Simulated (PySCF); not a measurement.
Highest occupied level (eV) of eight silicon and germanium compounds: PBE beside HF, computed with PySCF for isolated molecules in the bases named; differences from unrounded values. The eight are the first of their class met in an unordered collection, after screening for sound electronic states; none was chosen by its value. Each molecule has one DFT geometry for both levels.

```csv
molecule,basis,HF
"CH10O2Si3, SMILES C[Si@H]([Si@@H]([SiH3])O)O",def2-TZVP,-9.89
"C2H7NSi2, SMILES N[Si@@H]1C=C[SiH2]1",def2-TZVP,-9.69
"C4H11NSi, SMILES C/C(=C/[SiH3])CN",def2-TZVP,-9.40
"C₃H₆FNSi, SMILES F[C@@H]1CN=C1[SiH3]",def2-TZVP,-11.29
"Se(Cl)(GeH3) (ClGeH3Se), SMILES Cl[Se][GeH3]",def2-TZVPD,-9.67
"C2H9NSi3, SMILES [SiH3]C1=N[SiH2][SiH2]C1",def2-TZVP,-9.46
"Ge(H)2(Me)(vinyl) (C₃H₈Ge), SMILES C=[CH][GeH2][CH3]",def2-TZVP,-10.19
"C3H6O2Si, SMILES C[C@H]1O[SiH2]C1=O",def2-TZVP,-10.15
```

### Question
Estimate the PBE values and say how PBE differs from HF over the set. (Estimate from the structure and the level; the computed values follow.)

### Answer

```csv
molecule,PBE,difference
"CH10O2Si3, SMILES C[Si@H]([Si@@H]([SiH3])O)O",-6.00,3.89
"C2H7NSi2, SMILES N[Si@@H]1C=C[SiH2]1",-5.71,3.98
"C4H11NSi, SMILES C/C(=C/[SiH3])CN",-5.73,3.67
"C₃H₆FNSi, SMILES F[C@@H]1CN=C1[SiH3]",-6.26,5.03
"Se(Cl)(GeH3) (ClGeH3Se), SMILES Cl[Se][GeH3]",-5.80,3.87
"C2H9NSi3, SMILES [SiH3]C1=N[SiH2][SiH2]C1",-5.47,3.98
"Ge(H)2(Me)(vinyl) (C₃H₈Ge), SMILES C=[CH][GeH2][CH3]",-6.66,3.53
"C3H6O2Si, SMILES C[C@H]1O[SiH2]C1=O",-5.61,4.54
```
PBE lies below HF in 0 and above it in 8 of the eight; the mean signed difference is 4.06 and the largest 5.03 eV.
